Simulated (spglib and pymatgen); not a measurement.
Space group P6₃mc (No. 186); a = b = 3.9249 Å, c = 6.3572 Å, α = β = 90.00°, γ = 120.00°

| atom | site | symmetry | x | y | z |
|---|---|---|---|---|---|
| Li | 2b | 3m. | 0.3333 | 0.6667 | 0.3760 |
| Cl | 2b | 3m. | 0.6667 | 0.3333 | 0.4990 |

Which lines does a powder of this crystal give with Fe Kα radiation (λ = 1.93735 Å)?

Simulated powder pattern, Fe Kα, λ = 1.93735 Å (kinematic, ideal powder, no thermal factors, no anomalous dispersion; the 30 strongest lines at most, above 1 %, up to 2θ = 90°):

```csv
2θ (°),d (Å),I/Imax (%),hkl
33.12,3.399,39,(1 0 -1 0)
35.49,3.179,33,(0002)
37.71,2.997,100,(1 0 -1 1)
49.32,2.322,18,(1 0 -1 2)
59.16,1.962,26,(1 1 -2 0)
65.19,1.798,26,(1 0 -1 3)
69.50,1.700,3.9,(2 0 -2 0)
70.92,1.670,22,(1 1 -2 2)
72.31,1.642,12,(2 0 -2 1)
75.11,1.589,2.2,(0004)
80.53,1.499,3.9,(2 0 -2 2)
84.57,1.440,2.4,(1 0 -1 4)
```

Structure: Materials Project mp-1185319, relaxed with DFT. (spglib and pymatgen; tolerance 0.01 Å.)
